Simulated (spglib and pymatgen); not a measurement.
## AlCr4CuS8: a form to analyse

A powder of AlCr₄CuS₈ is cubic.

Simulated powder pattern, Cu Kα, λ = 1.54184 Å (kinematic, ideal powder, no thermal factors, no anomalous dispersion; the 18 strongest lines at most, above 1 %, up to 2θ = 90°):

| 2θ (°) | I/Imax (%) |
|---|---|
| 15.38 | 30 |
| 25.24 | 26 |
| 29.69 | 100 |
| 31.04 | 4.0 |
| 35.99 | 70 |
| 40.42 | 4.1 |
| 44.47 | 9.7 |
| 47.33 | 48 |
| 51.82 | 100 |
| 54.38 | 4.7 |
| 60.86 | 11 |
| 64.71 | 13 |
| 66.96 | 4.1 |
| 70.62 | 5.6 |
| 72.78 | 17 |
| 76.33 | 14 |
| 83.97 | 11 |
| 87.40 | 16 |

Task: Assign Miller indices and find the cell.

Result: With 1/d² = (h² + k² + l²)/a², the values of sin²θ stand in the ratios 3 : 8 : 11 : 12 : 16 : 20 : 24 : 27 : 32 : 35 : 43 : 48 : 51 : 56 : 59 : 64 : 75 : 80. Centring F, a = 9.981 Å, b = 9.981 Å, c = 9.981 Å, α = 90.00°, β = 90.00°, γ = 90.00°. Lines: 15.38° (111), 25.24° (220), 29.69° (311), 31.04° (222), 35.99° (400), 40.42° (420), 44.47° (422), 47.33° (511)+(333), 51.82° (440), 54.38° (531), 60.86° (533), 64.71° (444), 66.96° (551)+(711), 70.62° (642), 72.78° (553)+(731), 76.33° (800), 83.97° (751)+(555), 87.40° (840). The structure behind the pattern has space group F-43m (No. 216); the lines alone need not fix it.

Structure: Materials Project mp-1228960, relaxed with DFT. (spglib and pymatgen; tolerance 0.01 Å.)
